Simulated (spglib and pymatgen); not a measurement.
Total pair distribution g(r) of the ideal crystal, all pairs weighted alike, broadened by a Gaussian of σ = 0.08 Å:

(r (Å), g(r)): (1.5, 0.00); (1.6, 0.04); (1.7, 0.64); (1.8, 2.61); (1.9, 3.06); (2.0, 1.85); (2.1, 1.12); (2.2, 0.46); (2.3, 0.17); (2.4, 0.50); (2.5, 1.23); (2.6, 1.08); (2.7, 0.45); (2.8, 1.14); (2.9, 1.70); (3.0, 1.45); (3.1, 0.95); (3.2, 0.30); (3.3, 0.06); (3.4, 0.31); (3.5, 1.25); (3.6, 1.73); (3.7, 1.14); (3.8, 0.61); (3.9, 0.64); (4.0, 1.51); (4.1, 1.91); (4.2, 1.32); (4.3, 0.83); (4.4, 0.70); (4.5, 0.76); (4.6, 1.09); (4.7, 1.02); (4.8, 0.78); (4.9, 0.96); (5.0, 1.27); (5.1, 1.06); (5.2, 0.89); (5.3, 1.00); (5.4, 1.06); (5.5, 1.12); (5.6, 0.96); (5.7, 0.72); (5.8, 0.86); (5.9, 0.99); (6.0, 0.90)

Q: Pick the candidate that matches the pair distribution.
(A) SrTiO3, Pm-3m (No. 221), a = b = c = 3.9127 Å, α = β = γ = 90.00°
(B) BaTiO3, P4mm (No. 99), a = b = 3.9904 Å, c = 4.1027 Å, α = β = γ = 90.00°
(C) BaTiO3, Amm2 (No. 38), a = 3.9833 Å, b = 5.7252 Å, c = 5.7507 Å, α = β = γ = 90.00°
(D) TiAl2O5, Cmcm (No. 63), a = 3.5924 Å, b = 9.3433 Å, c = 9.6664 Å, α = β = γ = 90.00°

A: D, TiAl2O5, Cmcm (No. 63), a = 3.5924 Å, b = 9.3433 Å, c = 9.6664 Å, α = β = γ = 90.00°

Other candidates: BaTiO3, DFT-relaxed, Materials Project mp-5777; SrTiO3, DFT-relaxed, Materials Project mp-5229; BaTiO3, DFT-relaxed, Materials Project mp-5986.

Structure: Materials Project mp-4930, relaxed with DFT. Worked out with spglib and pymatgen to 0.01 Å.
